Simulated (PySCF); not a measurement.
Gas-phase reaction: 3 GeH₂Cl₂ ⇌ GeH₂ + 2 GeCl₃ + 2 H₂

Computed with PySCF and rigid-rotor harmonic-oscillator thermochemistry at 1 bar. † marks an energy on the PBE0/def2-TZVP geometry and frequencies; other levels use their own. 6-31G* has spherical d functions here. Open shells (unrestricted): GeCl₃ (multiplicity 2); the rest are closed-shell singlets. B3LYP is the form with VWN-RPA correlation. Ge: all electrons, no relativistic terms. GeH₂, GeCl₃: computed as isolated molecules; such fragments, hydroxides, amides, oligomers or adducts are transient or little studied in the gas. The harmonic model lacks anharmonicity and excited electronic states, which grow with temperature; levels with a mode under 35 cm⁻¹ are left out.

ΔH° and ΔS° at 298 K: B3LYP/def2-TZVP† 361 kJ, 251 J/K; HF/6-31G* 394 kJ, 248 J/K; M06-2X/def2-TZVP† 384 kJ, 251 J/K; PBE/def2-SVP 376 kJ, 255 J/K; PBE0/def2-SVP† 425 kJ, 251 J/K; LDA/def2-TZVP† 447 kJ, 251 J/K.

**Question.** With the heat capacities included, give log10 K (1 bar) at 600, 800, 1000, 1200, 2500 K from B3LYP/def2-TZVP†, HF/6-31G*, M06-2X/def2-TZVP†, PBE/def2-SVP, PBE0/def2-SVP†, LDA/def2-TZVP†.

**Answer.** 
| T (K) | B3LYP/def2-TZVP† | HF/6-31G* | M06-2X/def2-TZVP† | PBE/def2-SVP | PBE0/def2-SVP† | LDA/def2-TZVP† |
|---|---|---|---|---|---|---|
| 600 | -18.0 | -21.0 | -20.1 | -19.1 | -23.6 | -25.5 |
| 800 | -10.0 | -12.2 | -11.6 | -10.8 | -14.2 | -15.6 |
| 1000 | -5.2 | -7.0 | -6.5 | -5.8 | -8.6 | -9.7 |
| 1200 | -2.1 | -3.5 | -3.1 | -2.6 | -4.8 | -5.8 |
| 2500 | 5.9 | 5.2 | 5.4 | 5.7 | 4.5 | 4.1 |
